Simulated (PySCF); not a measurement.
Gas-phase reaction: 3 HCN + 3 C₂H₅OH → 3 CH₃NH₂ + C₆H₆ + 3 O

Energies from PySCF (xtb for GFN2), thermal terms from the rigid-rotor harmonic-oscillator model, ideal gas at 1 bar. S°(298 K) at PBE0/def2-TZVP differs from the NASA 1993 table for C₂H₅OH (-11 J/mol/K); whether the harmonic model or the table's entry is off was not settled. † marks an energy on the PBE0/def2-TZVP geometry and frequencies; other levels use their own. CCSD(T) freezes the core. 6-31G* has spherical d functions here. Open shells (unrestricted): O (multiplicity 3, electronic degeneracy 9); the rest are closed-shell singlets. GFN2 has no spin-polarisation term. Spin-orbit splitting is ignored; it lowers the true energy and changes the entropy of O. B3LYP is the form with VWN-RPA correlation. No R ln 2 is added for the mirror-image form of C₂H₅OH. CCSD(T) isn't extrapolated to the basis-set limit. The harmonic model lacks anharmonicity and excited electronic states, which grow with temperature; levels with a mode under 35 cm⁻¹ are left out. Internal rotation in C₂H₅OH, CH₃NH₂ is treated as a harmonic vibration of one conformer, which makes the entropy rough.

ΔH° and ΔS° at 298 K: B3LYP/def2-TZVP† 1035 kJ, 63 J/K; CCSD(T)/def2-SVP† 991 kJ, 63 J/K; GFN2-xTB 1976 kJ, 62 J/K; HF/6-31G* 443 kJ, 64 J/K; HF/def2-TZVP† 477 kJ, 63 J/K.

Question: With the heat capacities included, give log10 K (1 bar) at 500, 600, 800, 1200, 1400 K from B3LYP/def2-TZVP†, CCSD(T)/def2-SVP†, GFN2-xTB, HF/6-31G*, HF/def2-TZVP†.

Answer: 
```json
[
 {"T (K)": "500", "B3LYP/def2-TZVP†": "-104.9", "CCSD(T)/def2-SVP†": "-100.3", "GFN2-xTB": "-203.2", "HF/6-31G*": "-42.9", "HF/def2-TZVP†": "-46.6"},
 {"T (K)": "600", "B3LYP/def2-TZVP†": "-86.9", "CCSD(T)/def2-SVP†": "-83.1", "GFN2-xTB": "-168.9", "HF/6-31G*": "-35.3", "HF/def2-TZVP†": "-38.3"},
 {"T (K)": "800", "B3LYP/def2-TZVP†": "-64.4", "CCSD(T)/def2-SVP†": "-61.6", "GFN2-xTB": "-125.9", "HF/6-31G*": "-25.7", "HF/def2-TZVP†": "-28.0"},
 {"T (K)": "1200", "B3LYP/def2-TZVP†": "-41.9", "CCSD(T)/def2-SVP†": "-40.0", "GFN2-xTB": "-82.8", "HF/6-31G*": "-16.0", "HF/def2-TZVP†": "-17.6"},
 {"T (K)": "1400", "B3LYP/def2-TZVP†": "-35.4", "CCSD(T)/def2-SVP†": "-33.8", "GFN2-xTB": "-70.5", "HF/6-31G*": "-13.2", "HF/def2-TZVP†": "-14.6"}
]
```
